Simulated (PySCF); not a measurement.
Gas-phase reaction: SiH₂ + SiHCl₃ = H₃SiSiCl₃

Energies from PySCF, thermal terms from the rigid-rotor harmonic-oscillator model, ideal gas at 1 bar. † marks an energy on the PBE0/def2-TZVP geometry and frequencies; other levels use their own. MP2 and CCSD(T) freeze the core. All species are closed-shell singlets. B3LYP is the form with VWN-RPA correlation. H₃SiSiCl₃: computed as isolated molecules; such fragments, hydroxides, amides, oligomers or adducts are transient or little studied in the gas. MP2 isn't extrapolated to the basis-set limit; its ΔH°(298 K) is -227.1 kJ in def2-SVP and -236.6 kJ in def2-TZVPP. CCSD(T) isn't extrapolated to the basis-set limit. The harmonic model lacks anharmonicity and excited electronic states, which grow with temperature; levels with a mode under 35 cm⁻¹ are left out. Internal rotation in H₃SiSiCl₃ is treated as a harmonic vibration of one conformer, which makes the entropy rough.

| level | ΔE electronic, kJ | ΔH°(298 K), kJ | ΔS°(298 K), J/K | ΔG°(1800 K), kJ |
|---|---|---|---|---|
| B3LYP/def2-TZVP† | -223 | -212 | -145 | 29 |
| CCSD(T)/def2-SVP† | -220 | -210 | -145 | 31 |
| HF/def2-TZVP† | -209 | -199 | -145 | 42 |
| MP2/def2-SVP† | -238 | -227 | -145 | 14 |
| PBE0/def2-QZVP† | -250 | -239 | -145 | 1 |
| PBE0/def2-TZVP | -251 | -240 | -145 | 1 |
ΔH° is lowest at PBE0/def2-TZVP and highest at HF/def2-TZVP†. No reference value is set beside these.
